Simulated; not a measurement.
# Lattice dynamics of CaSe2 (built on the sites of a database entry of BaO2), part 2 of 2

Task: relax CaSe2 (built on the sites of a database entry of BaO2), then find its harmonic phonons.

DFT PBE+D3(BJ), scalar-relativistic, plane waves, PAW.

So far. Step 4 (Relaxing to small forces for the phonons): The largest force component left is 0.096 meV/Å and the pressure is 0.000 GPa, within the tolerances set. The cell now holds 25.17 Å³/atom. Step 5 (Zone-centre response): Before it was imposed, the acoustic sum rule was missed by 8.0e-5 eV/Å². Small misses are needed for a sound result but don't prove that mesh and cutoff are converged. The relaxed cell has a = 3.904, c = 9.908 Å (conventional setting).

The structure was built from a prototype and need not be the compound's stable phase.

**6. Phonons on a q mesh**

Stability and thermal properties need the whole zone. Linear response on a 2×2×2 q mesh gives force constants as far as a supercell of that size would.

The input, input.yaml:

```yaml
crystal:
  lattice:
    - [-1.9521082189, 1.9521082189, 4.9542337987]
    - [1.9521082189, -1.9521082189, 4.9542337987]
    - [1.9521082189, 1.9521082189, -4.9542337987]
  atoms:
    - { symbol: Ca, position: [0.0, 0.0, 0.0] }
    - { symbol: Se, position: [0.3759413487, 0.3759413487, 0.0] }
    - { symbol: Se, position: [0.6240586513, 0.6240586513, 0.0] }
kpoints:
  mp_grid: { grid: [12, 12, 12] }
hamiltonian:
  xc: pbe
  dispersion: d3bj
scf:
  occupations: { method: gaussian, width: 0.01 }
output:
  eigenvalues: true
phonons:
  method: dfpt
  qmesh: [2, 2, 2]
  temperatures: { t_max: 1000, t_step: 50 }
  qpath:
    path:
      - [[0.0, 0.0, 0.0], [0.0, 0.0, 0.5], [0.25, 0.25, 0.25], [0.0, 0.5, 0.0], [0.0, 0.0, 0.0], [0.5, 0.5, -0.5], [0.28881457, 0.71118543, -0.28881457]]
      - [[-0.28881457, 0.28881457, 0.28881457], [0.0, 0.0, 0.0]]
      - [[0.0, 0.0, 0.5], [-0.07762914, 0.07762914, 0.5]]
      - [[0.5, 0.5, -0.07762914], [0.5, 0.5, -0.5]]
    npoints: 10
```

Command:

```console
dft run input.yaml --threads 4 --pin off --max-ram 7168MiB --backend cpu --events-out ev --progress --plain --runs-dir out
```

Numbers of over 12 decimals in the logs are rounded to 6 here.

Log:

```text
Warning: phonons: the dynamical matrix that this run interpolates holds no multipole term above the dipole-dipole one, and a site of this crystal is no centre of inversion, so its interpolated transverse optical and acoustic branches and sound speeds can stay off near Gamma, and the density of states and the thermodynamics with them. What a run solves at a wave vector of phonons.qpoints, Gamma apart, where the deck admits one, is free of this, and under fd what a larger phonons.supercell samples
[...]
Crystal: 3 atoms, lattice volume = 75.517 Å³
Basis set: ecut = 420 eV, 1517 PW (Γ), exchange–correlation on 80×80×80 points (8 copies of the dense FFT grid, shifted against one another)
Bands: 26, of which v1, the nominal top of the filled ones, is band 21 counted from 1 (20 counted from 0)
Symmetry: 16 space group operations
k-points: 163 of 1728
[...]
SCF iter   1: F=—  HF=-12759.527038 eV  |F-HF|=—  |Δ(HF+E_count)|=         —  Δρ=2.69e-3  dr2=9.62e-3  ethr=1.77e-3  ⟨swp⟩=7.3  Hψ=21415  notcnv=0
[...]
SCF iter   9: F=-12759.525590 eV  HF=-12759.525590 eV  |F-HF|=0.00e0  |Δ(HF+E_count)|=  7.09e-11  Δρ=7.26e-8  dr2=2.60e-12  ethr=1.00e-12  ⟨swp⟩=9.0  Hψ=22729  notcnv=0
SCF 1 converged in 9 iterations: F = -12759.525590 eV  dr2 = 2.60e-12
[...]
SCF iter   9: F=-12759.525590 eV  HF=-12759.525590 eV  |F-HF|=1.82e-12  |Δ(HF+E_count)|=  1.82e-12  Δρ=4.94e-9  dr2=1.74e-14  ethr=1.00e-12  ⟨swp⟩=1.0  Hψ=9128  notcnv=0
SCF 2 converged in 9 iterations: F = -12759.525590 eV  dr2 = 1.74e-14
k-points: 476 of 1728 (irreducible under 2 space group operations, time reversal used)
[...]
SCF iter   3: F=-12759.525590 eV  HF=-12759.525590 eV  |F-HF|=3.27e-11  |Δ(HF+E_count)|=  6.55e-11  Δρ=1.24e-7  dr2=1.05e-11  ethr=1.00e-12  ⟨swp⟩=3.0  Hψ=28004  notcnv=0
SCF 3 converged in 3 iterations: F = -12759.525590 eV  dr2 = 1.05e-11
NSCF: frozen V_eff on 55 k-points
[...]
── the response to a field inside a basis, on 14×14×18 k-points: an SCF that follows is theirs, and a resumed run solves both again ──
Bands: 22, of which v1, the nominal top of the filled ones, is band 21 counted from 1 (20 counted from 0)
k-points: 945
[...]
Eigensolver: Dense (945 Hₖ)
SCF iter   1: F=—  HF=-12759.519009 eV  |F-HF|=—  |Δ(HF+E_count)|=         —  Δρ=7.38e-5  dr2=9.33e-7  ethr=1.00e-1
[...]
SCF iter   3: F=-12759.519011 eV  HF=-12759.519011 eV  |F-HF|=4.97e-8  |Δ(HF+E_count)|=   7.21e-7  Δρ=1.04e-5  dr2=3.22e-8  ethr=6.46e-10
SCF 1 converged in 3 iterations: F = -12759.519011 eV  dr2 = 3.22e-8
[...]
DFPT response loops at q = (0, 0, 0) (fractional): preconditioner auto → Resta (q_TF=auto, 2.474 Å⁻¹)  ε∞=18.9 (no band partly filled); β = 1.00, the filter's whole step (`scf.mixing.beta` (0.50) is not read by the response loops at its default; to damp them type it under 1.00, their step now; it binds the ground state too); Broyden in place of MSR1
[...]
SCF converged after 9 iterations
Free energy (F): -12759.525590 eV
[...]
Internal energy: -12759.525590 eV  (E = F + TS)
E sigma→0 (E₀):  -12759.525590 eV
Fermi energy:    8.429659 eV
[...]
--- Band table (eV; the first three rows and the last of 163) ---
  k-point 0: bands = [... 17 lower, 6.4356, 6.4356, 7.0857, 7.0857, 9.7623, 10.0849, 11.4388, 12.1464, ... 1 higher]
  k-point 1: bands = [... 17 lower, 6.0162, 6.2265, 6.8940, 7.0865, 10.1077, 10.1409, 11.8223, 12.5164, ... 1 higher]
  k-point 2: bands = [... 17 lower, 5.2811, 5.8013, 6.4374, 7.0416, 10.2412, 11.0352, 12.0024, 12.7674, ... 1 higher]
  k-point 162: bands = [... 17 lower, 5.8435, 5.8435, 8.1070, 8.1070, 8.5131, 9.5505, 10.8357, 12.1894, ... 1 higher]
--- Phonons (Γ-DFPT): 4 representative perturbations + reference (Σ response iterations 12) ---
  ASR residual: 7.795e-5 → 0.000e0 eV/Å²; symmetrization residual: 6.346e-6 eV/Å²
[...]
ASR residual per site (eV/Å²): 7.80e-5 4.61e-5 4.61e-5
  Γ frequencies (cm⁻¹): -18.37 -18.37 0.00 0.00 0.00 145.86 164.64 164.64 249.34
  Unit cell's response to a homogeneous field: 3 representative field directions (Σ response iterations 18)
  ε∞ (high-frequency dielectric tensor):
        8.766668    -0.000000    -0.000000
       -0.000000     8.766668     0.000000
       -0.000000     0.000000    11.332728
  ε⁰ (static dielectric tensor): not given — the deck does not say what the cell's rigid motions are, and on a molecule in a box or a wire the rigid rotations would enter the sum over the modes at Γ. For a crystal or a slab, whose only rigid motions are the translations, set phonons.rigid_motions: translations.
  Born effective charges Z* (e; rows j = field, columns β = displacement):
    site 0:
         2.81263   -0.00000   -0.00000
        -0.00000    2.81263    0.00000
        -0.00000    0.00000    2.09662
    site 1:
        -1.40632    0.00000    0.00000
         0.00000   -1.40632   -0.00000
         0.00000   -0.00000   -1.04831
    site 2:
        -1.40632   -0.00000    0.00000
        -0.00000   -1.40632   -0.00000
        -0.00000   -0.00000   -1.04831
  Z* charge neutrality: 2.520e-3 e pre-enforcement
  solved inside a basis spanned on the 12×12×12 k-mesh, on 14×14×18 k-points transformed towards the longest dipole: ε∞ is read to err by 3.6e-2, Z* by 1.8e-2 e; Z* is corrected for what the basis lacks
  optical modes at Γ without the LO–TO term, one row a degenerate level:
      ω (cm⁻¹)  modes    IR ((D/Å)²/amu)
        -18.37      2             0.0000
        145.86      1             3.1726
        164.64      2            11.4189
        249.34      1             0.0000
  optical modes at Γ + LO–TO along q̂ = [1.0000, 0.0000, 0.0000]:
      ω (cm⁻¹)  modes    IR ((D/Å)²/amu)
        -18.37      2             0.0000
        145.86      1             3.1726
        164.64      1             5.7094
        213.31      1             5.7094
        249.34      1             0.0000
  optical modes at Γ + LO–TO along q̂ = [0.0000, 1.0000, 0.0000]:
      ω (cm⁻¹)  modes    IR ((D/Å)²/amu)
        -18.37      2             0.0000
        145.86      1             3.1726
        164.64      1             5.7094
        213.31      1             5.7094
        249.34      1             0.0000
  optical modes at Γ + LO–TO along q̂ = [0.0000, 0.0000, 1.0000]:
      ω (cm⁻¹)  modes    IR ((D/Å)²/amu)
        -18.37      2             0.0000
        164.64      2            11.4189
        170.83      1             3.1726
        249.34      1             0.0000
--- Phonons (arbitrary-q DFPT): 4 irreducible q on the 2×2×2 mesh ---
  q = [0.0000, 0.0000, 0.0000] (star 1, of the zone-centre solve; hermiticity 1.31e-6, symmetrization 4.00e-13): -18.37 -18.37 -0.00 -0.00 0.00 145.86 164.64 164.64 249.34
  q = [0.0000, 0.0000, -0.5000] (star 2, 4 solved perturbations in 1512 linear systems a pass and spin channel, the states on 476 of 1728 k-point pairs; hermiticity 1.02e-6, symmetrization 5.17e-13): 56.77 86.83 89.34 98.90 100.61 107.78 190.40 192.90 240.89
  q = [0.0000, -0.5000, 0.0000] (star 4, 6 solved perturbations on 476 of 1728 k-point pairs; hermiticity 1.28e-6, symmetrization 2.73e-13): -58.30 61.68 67.08 71.43 129.17 133.77 159.87 211.30 263.14
[...]
sum rule: each row above includes the acoustic sum rule's correction from the zone centre's row sums; it moved no ω² by more than (0.73 cm⁻¹)²
  mesh force constants: q→R imaginary residual 5.71e-18; ASR residual 7.795e-5 → 0.000e0 eV/Å²; symmetrization residual 7.105e-15 eV/Å²
  interpolated dispersion: 95 rows × 9 modes
  density of states and harmonic sums: on the 18×18×22 q-mesh, interpolated from the force constants of a 2×2×2 supercell (with the dipole–dipole term)
  largest difference from the sums on the solved wave vectors: F 1.85e-1 eV, S 2.49e-4 and C_V 6.32e-5 eV/K
  zero-point energy: 0.066320 eV/cell   skipped modes (ω ≤ 0): 1178, of them read as no rigid motion or as one in doubt: 1175 (6.409e-1 modes/cell left out, lowest -58.30 cm⁻¹)   left out of the sums: 7.13e-2 of the cell's modes: C_V's classical limit lies that fraction below 3 k_B per atom; for a crystal, a wire or a layer, F and S can be off by more, and a phonons.interpolated_qmesh denser along its periods is the remedy for the sampling
```

Elapsed: 22 min, on 4 threads of Arm Neoverse N1, shared host; peak memory 4.7 GiB.

Numbers from this step:

- sum-rule residual before enforcement: 7.80e-5 eV/Å²
- lowest frequency on the path: -58.30 cm⁻¹
- highest frequency on the path or at a solved wavevector: 263.1 cm⁻¹
- lowest mode on the q mesh (acoustic modes at Γ apart): -58.3 cm⁻¹

Frequencies (cm⁻¹) solved at each irreducible wavevector; negative means imaginary. Frequencies by wavevector, by row:

| q in reciprocal lattice units | star | mode 1 | mode 2 | mode 3 | mode 4 | mode 5 | mode 6 | mode 7 | mode 8 | mode 9 |
| --- | --- | --- | --- | --- | --- | --- | --- | --- | --- | --- |
| 0 0 0 | 1 | -18.4 | -18.4 | 0 | 0 | 0 | 145.9 | 164.6 | 164.6 | 249.3 |
| 0 0 -0.5 | 2 | 56.8 | 86.8 | 89.3 | 98.9 | 100.6 | 107.8 | 190.4 | 192.9 | 240.9 |
| 0 -0.5 0 | 4 | -58.3 | 61.7 | 67.1 | 71.4 | 129.2 | 133.8 | 159.9 | 211.3 | 263.1 |
| -0.5 -0.5 -0.5 | 1 | -34.5 | -34.5 | 40.3 | 40.3 | 72.3 | 145.6 | 166.3 | 166.3 | 250.1 |

Interpolated from a 2×2×2 q mesh, rough between the solved points, with the LO-TO term (at Γ the limit along the path; where Γ stands inside the path, tables give the limit on arrival). Phonon branches along the path, in cm⁻¹:

| point | branch 1 | branch 2 | branch 3 | branch 4 | branch 5 | branch 6 | branch 7 | branch 8 | branch 9 |
| --- | --- | --- | --- | --- | --- | --- | --- | --- | --- |
| Γ | -18 | -18 | 0 | 0 | 0 | 146 | 165 | 213 | 249 |
| halfway | -30 | 63 | 73 | 74 | 105 | 128 | 190 | 192 | 251 |
| X | 57 | 87 | 89 | 99 | 101 | 108 | 190 | 193 | 241 |
| halfway | 58 | 85 | 86 | 98 | 104 | 108 | 191 | 193 | 241 |
| P | 59 | 83 | 83 | 98 | 107 | 107 | 192 | 192 | 241 |
| halfway | 59 | 66 | 73 | 83 | 108 | 125 | 179 | 202 | 250 |
| N | -58 | 62 | 67 | 71 | 129 | 134 | 160 | 211 | 263 |
| halfway | -46 | -19 | 46 | 76 | 96 | 136 | 164 | 211 | 254 |
| Γ | -18 | -18 | 0 | 0 | 0 | 147 | 165 | 208 | 249 |
| halfway | -47 | -47 | 46 | 46 | 51 | 159 | 166 | 166 | 250 |
| M | -34 | -34 | 40 | 40 | 72 | 146 | 166 | 166 | 250 |
| halfway | -9 | 33 | 62 | 72 | 78 | 135 | 163 | 190 | 251 |
| S | -54 | 63 | 65 | 76 | 123 | 135 | 160 | 209 | 260 |
| jump to S0 | -54 | 63 | 65 | 76 | 123 | 135 | 160 | 209 | 260 |
| halfway | -49 | -28 | 48 | 82 | 106 | 136 | 163 | 214 | 257 |
| Γ | -18 | -18 | 0 | 0 | 0 | 146 | 165 | 213 | 249 |
| jump to X | 57 | 87 | 89 | 99 | 101 | 108 | 190 | 193 | 241 |
| halfway | 58 | 86 | 91 | 93 | 105 | 107 | 190 | 193 | 241 |
| R | 59 | 85 | 86 | 94 | 104 | 109 | 189 | 194 | 242 |
| jump to G′ | 59 | 85 | 86 | 94 | 104 | 109 | 189 | 194 | 242 |
| halfway | 49 | 56 | 68 | 74 | 89 | 126 | 178 | 188 | 250 |
| M | -34 | -34 | 40 | 40 | 72 | 146 | 166 | 166 | 250 |

The phonon branches as a text plot (rows in cm⁻¹; labels by their first letter):

```
    256 |*****           **********   ****************       ****
    243 |     ***********          ***                *******
    230 |
    216 |*                 ******               *******
    203 | ***           ***      ***         ***
    189 |   *************                  **          ******
    176 | **             **         *     *                *****
    163 |*                 ****************************         *
    149 |*                        **   ****          **         *
    136 | ***             ********         **********        ***
    122 |    ***       ********               ** **        **
    109 |    ********** **     *                   *   ****
     96 |   *   ********        *            *         ******
     82 |     ************   ****           ** *****   *****
     69 |  ****         ******   *     **********   *    ********
     56 | ***   ********   ***** *    *    ***   ** *  **  ****
     42 | *    *         *      * *  ******     *  * *      *****
     29 |***                  *  *****      *    *  * *       **
     15 |**   *                *   **      *         **
      2 |
    -11 |*                                * *     *            *
    -25 |    *            *     * ***     *        * **         *
    -38 |****                    **  * ***   *      **
    -52 |                  ******     *       ******
         Γ        X  P      N      Γ     M    S|S     ΓR|G      M
```

Tetrahedra on a 18×18×22 mesh, mean over bins of 5 cm-1. Interpolated from a 2×2×2 q mesh, rough between the solved points. The phonon density of states by wavenumber; read off at these points:

| wavenumber (cm⁻¹) | phonon density of states (1/cm⁻¹/cell) |
| --- | --- |
| -58 | 0.00553 |
| -42 | 0.0223 |
| -28 | 0.0121 |
| -12 | 0.0056 |
| 2 | 0.00512 |
| 18 | 0.00653 |
| 32 | 0.0159 |
| 48 | 0.0375 |
| 62 | 0.0698 |
| 78 | 0.0934 |
| 92 | 0.0280 |
| 112 | 0.0304 |
| 128 | 0.0499 |
| 132 | 0.0638 |
| 142 | 0.0103 |
| 158 | 9.3e-4 |
| 168 | 0.0467 |
| 172 | 0.0328 |
| 188 | 0.0326 |
| 198 | 0.0445 |
| 202 | 0.0370 |
| 218 | 0 |
| 232 | 0 |
| 248 | 0.0432 |
| 252 | 0.0886 |
| 262 | 0.0151 |

The partial phonon density of states has structure finer than the step of the table below, so its rows give means over 10 cm⁻¹, whole bins alone (the curve runs from -68.3 to 281 cm⁻¹). Peaks (cm⁻¹: height): Ca 81.1: 0.0115, 131.6: 0.0350, 164.5: 0.0396, 195.3: 0.0391, 254.5: 0.00998; Se -39.7: 0.0201, 78.9: 0.0790, 103.0: 0.0354, 208.4: 0.0122, 250.1: 0.0710.

Phonopy on the run's constants, 15x15x21 mesh, Gaussian sigma 2.5 cm-1. Interpolated from a 2×2×2 q mesh, rough between the solved points. Partial phonon density of states against wavenumber; means over each step; values in 1/cm⁻¹/cell:

| wavenumber (cm⁻¹) | Ca | Se |
| --- | --- | --- |
| -60 | 8.1e-6 | 0.00353 |
| -50 | 2.9e-4 | 0.0118 |
| -40 | 0.00165 | 0.0186 |
| -30 | 0.00141 | 0.0129 |
| -20 | 0.00106 | 0.00837 |
| -10 | 5.3e-4 | 0.00419 |
| 0 | 1.5e-4 | 0.00101 |
| 10 | 4.5e-4 | 0.00323 |
| 20 | 0.00132 | 0.00814 |
| 30 | 0.00211 | 0.0125 |
| 40 | 0.00379 | 0.0233 |
| 50 | 0.00580 | 0.0347 |
| 60 | 0.00828 | 0.0548 |
| 70 | 0.00755 | 0.0676 |
| 80 | 0.0105 | 0.0740 |
| 90 | 0.00664 | 0.0320 |
| 100 | 0.00324 | 0.0283 |
| 110 | 0.00439 | 0.0291 |
| 120 | 0.0144 | 0.0244 |
| 130 | 0.0294 | 0.0227 |
| 140 | 0.0133 | 0.00542 |
| 150 | 0.00286 | 6.6e-4 |
| 160 | 0.0200 | 0.00176 |
| 170 | 0.0332 | 0.00462 |
| 180 | 0.0276 | 0.00429 |
| 190 | 0.0315 | 0.00602 |
| 200 | 0.0322 | 0.00837 |
| 210 | 0.0203 | 0.00919 |
| 220 | 7.2e-4 | 3.8e-4 |
| 230 | 2.0e-7 | 3.2e-5 |
| 240 | 5.6e-4 | 0.0102 |
| 250 | 0.00693 | 0.0537 |
| 260 | 0.00738 | 0.0197 |
| 270 | 3.9e-4 | 6.7e-4 |

Symmetry leaves 4 wavevectors to solve. The lowest mode among them, the acoustic zeros apart, lies at q = (0, -0.5, 0) and is imaginary, 58.3i cm⁻¹, so the energy falls along it.

**7. Another isotope, element Ca, natural mass 40.078 amu**

An isotope changes the mass and not the force constants, so no new electronic calculation is needed; the shifts show which modes move this element.

The same force constants with the mass of Ca changed from 40.078 to 47.953 u (phonopy, no LO-TO term). Both lists are sorted by frequency; levels can cross, so a row need not hold one and the same mode. Modes under 3 cm⁻¹ are left out. Isotope shifts, by row:

| q | rank | natural mass (cm⁻¹) | changed mass (cm⁻¹) |
| --- | --- | --- | --- |
| 0 0 0 | 1 | -18.37 | -18.37 |
| 0 0 0 | 2 | -18.37 | -18.37 |
| 0 0 0 | 6 | 145.9 | 136 |
| 0 0 0 | 7 | 164.6 | 153.5 |
| 0 0 0 | 8 | 164.6 | 153.5 |
| 0 0 0 | 9 | 249.3 | 249.3 |
| 0 0 -0.5 | 1 | 56.77 | 56.51 |
| 0 0 -0.5 | 2 | 86.83 | 85.37 |
| 0 0 -0.5 | 3 | 89.34 | 87.69 |
| 0 0 -0.5 | 4 | 98.9 | 90.82 |
| 0 0 -0.5 | 5 | 100.6 | 100.6 |
| 0 0 -0.5 | 6 | 107.8 | 107.8 |
| 0 0 -0.5 | 7 | 190.4 | 177.3 |
| 0 0 -0.5 | 8 | 192.9 | 179.4 |
| 0 0 -0.5 | 9 | 240.9 | 240.9 |
| 0 -0.5 0 | 1 | -58.3 | -58.28 |
| 0 -0.5 0 | 2 | 61.68 | 58.67 |
| 0 -0.5 0 | 3 | 67.08 | 67.08 |
| 0 -0.5 0 | 4 | 71.43 | 71.43 |
| 0 -0.5 0 | 5 | 129.2 | 128.4 |
| 0 -0.5 0 | 6 | 133.8 | 129.2 |
| 0 -0.5 0 | 7 | 159.9 | 146.2 |
| 0 -0.5 0 | 8 | 211.3 | 198.8 |
| 0 -0.5 0 | 9 | 263.1 | 255.9 |
| -0.5 -0.5 -0.5 | 1 | -34.47 | -33.89 |
| -0.5 -0.5 -0.5 | 2 | -34.47 | -33.89 |
| -0.5 -0.5 -0.5 | 3 | 40.31 | 40.31 |
| -0.5 -0.5 -0.5 | 4 | 40.31 | 40.31 |
| -0.5 -0.5 -0.5 | 5 | 72.3 | 71.02 |
| -0.5 -0.5 -0.5 | 6 | 145.6 | 135.5 |
| -0.5 -0.5 -0.5 | 7 | 166.3 | 154.7 |
| -0.5 -0.5 -0.5 | 8 | 166.3 | 154.7 |
| -0.5 -0.5 -0.5 | 9 | 250.1 | 250.1 |

A mode of this element alone would shift by -8.58 %. The highest zone-centre frequency without the field goes from 249.3 to 249.3 cm⁻¹ (+0.0 %).

**8. Another isotope, element Se, natural mass 78.971 amu**

The same for Se, from 78.97 to 81.92 u.

The same force constants with the mass of Se changed from 78.971 to 81.917 u (phonopy, no LO-TO term). Both lists are sorted by frequency; levels can cross, so a row need not hold one and the same mode. Modes under 3 cm⁻¹ are left out. Isotope shifts, by row:

| q | rank | natural mass (cm⁻¹) | changed mass (cm⁻¹) |
| --- | --- | --- | --- |
| 0 0 0 | 1 | -18.37 | -18.03 |
| 0 0 0 | 2 | -18.37 | -18.03 |
| 0 0 0 | 6 | 145.9 | 145.3 |
| 0 0 0 | 7 | 164.6 | 164 |
| 0 0 0 | 8 | 164.6 | 164 |
| 0 0 0 | 9 | 249.3 | 244.8 |
| 0 0 -0.5 | 1 | 56.77 | 55.78 |
| 0 0 -0.5 | 2 | 86.83 | 85.51 |
| 0 0 -0.5 | 3 | 89.34 | 88.01 |
| 0 0 -0.5 | 4 | 98.9 | 98.79 |
| 0 0 -0.5 | 5 | 100.6 | 98.83 |
| 0 0 -0.5 | 6 | 107.8 | 105.8 |
| 0 0 -0.5 | 7 | 190.4 | 189.8 |
| 0 0 -0.5 | 8 | 192.9 | 192.3 |
| 0 0 -0.5 | 9 | 240.9 | 236.5 |
| 0 -0.5 0 | 1 | -58.3 | -57.24 |
| 0 -0.5 0 | 2 | 61.68 | 61.14 |
| 0 -0.5 0 | 3 | 67.08 | 65.87 |
| 0 -0.5 0 | 4 | 71.43 | 70.14 |
| 0 -0.5 0 | 5 | 129.2 | 126.8 |
| 0 -0.5 0 | 6 | 133.8 | 132.5 |
| 0 -0.5 0 | 7 | 159.9 | 159.9 |
| 0 -0.5 0 | 8 | 211.3 | 209.7 |
| 0 -0.5 0 | 9 | 263.1 | 260.4 |
| -0.5 -0.5 -0.5 | 1 | -34.47 | -33.96 |
| -0.5 -0.5 -0.5 | 2 | -34.47 | -33.96 |
| -0.5 -0.5 -0.5 | 3 | 40.31 | 39.58 |
| -0.5 -0.5 -0.5 | 4 | 40.31 | 39.58 |
| -0.5 -0.5 -0.5 | 5 | 72.3 | 71.21 |
| -0.5 -0.5 -0.5 | 6 | 145.6 | 145.2 |
| -0.5 -0.5 -0.5 | 7 | 166.3 | 165.8 |
| -0.5 -0.5 -0.5 | 8 | 166.3 | 165.8 |
| -0.5 -0.5 -0.5 | 9 | 250.1 | 245.6 |

A mode of this element alone would shift by -1.81 %. The highest zone-centre frequency without the field goes from 249.3 to 244.8 cm⁻¹ (-1.8 %).

**9. Outcome**

- space group after relaxation (within 0.01 Å): I4/mmm
- volume per atom: 25.2 Å³
- gap on the k-mesh: 0.168 eV
- highest optical mode at the zone centre (no LO-TO term): 249 cm⁻¹
- lowest optical zone-centre mode: -18.4 cm⁻¹
- lowest mode on the q mesh (acoustic modes at Γ apart): -58.3 cm⁻¹
- highest frequency on the path or at a solved wavevector: 263 cm⁻¹
- imaginary modes on the 2×2×2 q mesh: yes

**Reading.** Modes are clearly imaginary (beyond 10i cm⁻¹) at 3 of the 4 irreducible wavevectors, most at q = (0, -0.5, 0) (58.3i cm⁻¹), so this structure is not a minimum of the energy. Without the field, the optical modes at Γ span -18 to 249 cm⁻¹ (negative means imaginary). The highest mode in this list at Γ, 249.3 cm⁻¹, is mostly motion of Se (100 % of the kinetic energy). The q mesh stands for a supercell only 7.8 Å across, so branches between the solved wavevectors are rough. The program warns that the interpolation holds no quadrupole term, so branches close to Γ can be off in this crystal. In the phonons the program treats the change of the C6 weights of the dispersion term with coordination only in part. The starting cell was built on a prototype and not taken from a measurement, so the phase need not exist. These are harmonic frequencies at zero temperature: anharmonic shifts, linewidths and thermal expansion are left out.

[Logs are printed without paths, hosts, clocks, repeated set-up lines and the standing remarks that a program may print on its own settings, such as how far it seeks lower states.]

[Hosts, paths, dates, database ids (printed as entryN), source tags and the programs' standing remarks are cut or masked in the printed files.]
